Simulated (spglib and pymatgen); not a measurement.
Film: ScB2, P6/mmm (No. 191), a = b = 3.1454 Å, c = 3.5354 Å, α = β = 90.00°, γ = 120.00°.

Substrate: SrTiO3, Pm-3m (No. 221), a = b = c = 3.9127 Å, α = β = γ = 90.00°; face (110).

Q: Find a small coincidence cell for low-index faces of ScB2 on SrTiO3 (110), and its misfit.

A: Several could match; the one computed here: lattice matching after Zur and McGill, cells up to 250 Å², about 3 % in length and 1 % in angle, strain as put on the film; geometry alone, chemistry at the interface ignored.

```
film face  film meshes  substrate meshes  area (Å²)  side 1 (Å)  side 2 (Å)  angle (°)  strain 1 (%)  strain 2 (%)
---------  -----------  ----------------  ---------  ----------  ----------  ---------  ------------  ------------
(001)               10                 4       86.6        5.53       15.65       90.0          +1.6          -0.5
(100)               15                 8      173.2        9.58       18.35       80.0          +1.6          +2.2
(110)                8                 7      151.6       11.74       12.98       84.2          -1.6          -0.1
(101)                6                 4       86.6        9.58        9.58       70.5          +1.6          +1.3
```

SrTiO3: The structure is the DFT-relaxed one (GGA, GGA+U or r2SCAN) of Materials Project entry mp-5229.

Coordinates from mp-2252 of the Materials Project (computed, not measured). By spglib and pymatgen, symprec 0.01 Å.
